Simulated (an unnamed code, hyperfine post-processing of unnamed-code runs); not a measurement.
# From spin density to shift: 23Na in Na2CoSiCO7

A spin-polarised calculation (DFT, PBEsol+U, plane-wave PAW, default files (PAW set soft_2), collinear spin, scalar-relativistic; the unnamed code) with all Co moments parallel (S = 0.5 each) puts a spin density ρ↑ − ρ↓ of 0.03562 e/Å³, counted along the moments, at one Na nucleus (3 Co through links of 85 to 89° (4), 107° (1) and 121° (1)). Take g = 2, spin-only moments and Θ = 0 K (a pure Curie law); γ/2π of 23Na is 11.2688 MHz/T.

**Task.** Find the contact field, the hyperfine constant and the contact shift at 320 K and 360 K, supposing that the crystal is a paramagnet with these local moments at both.

1. A spin density ρ_s carries a moment density μB ρ_s, and the contact field is B_c = (2μ₀/3) μB ρ_s. For 1 e/Å³ that is 7.769 T, so B_c = 0.2767 T.

2. With H = A S·I summed over the ions, A = γB_c/(2πS) = 11.2688 × 0.2767 / 0.5 = 6.24 MHz.

3. In a field B0 the paramagnet reaches only a fraction of saturation, M/M_sat = g μB (S + 1) B0 / [3 k_B (T − Θ)]. At 320 K this is 2.0991e-03 per tesla, or 0.987 % at 4.7 T.

4. The shift is that fraction of B_c over B0, so B0 drops out: δ = 0.2767 × 2.0991e-03 × 10⁶ = 581 ppm at 320 K.

5. At 360 K it scales by (320 − Θ)/(360 − Θ) = 0.889, to 516 ppm.

6. The sign says that the spin at the nucleus is parallel to the Co moments, as where half-filled orbitals delocalise onto the site. Over this level and the 1 other of the session's ladder with the same moment and an open gap (any hybrids aside), the field runs from 0.277 to 0.303 T. Orbital and pseudocontact parts are not included.

Wall times in the study that this comes from, which may hold more runs than are used here (unnamed code, Na2CoSiCO7, 24 atoms, cutoff 420 eV), all on 8 threads of Arm Neoverse V1, shared host:

| run | level | k-mesh | runs | wall time |
| --- | --- | --- | --- | --- |
| relaxation of atoms and fields at the nuclei | PBEsol+U, spin-polarised | 4×3×3 | 1 | 82 s |
| SCF and fields at the nuclei | PBEsol+U, spin-polarised | 5×4×3 | 2 | 47 to 83 s each |
| SCF and fields at the nuclei | PBEsol, spin-polarised | 5×4×3 | 1 | 33 s |
| SCF and fields at the nuclei | LDA+U, spin-polarised | 5×4×3 | 1 | 48 s |
| SCF and fields at the nuclei (altered settings) | PBEsol+U, spin-polarised | 5×4×3 | 1 | 47 s |

[Hosts, paths, dates, database ids (printed as entryN), source tags and the programs' standing remarks are cut or masked in the printed files.]
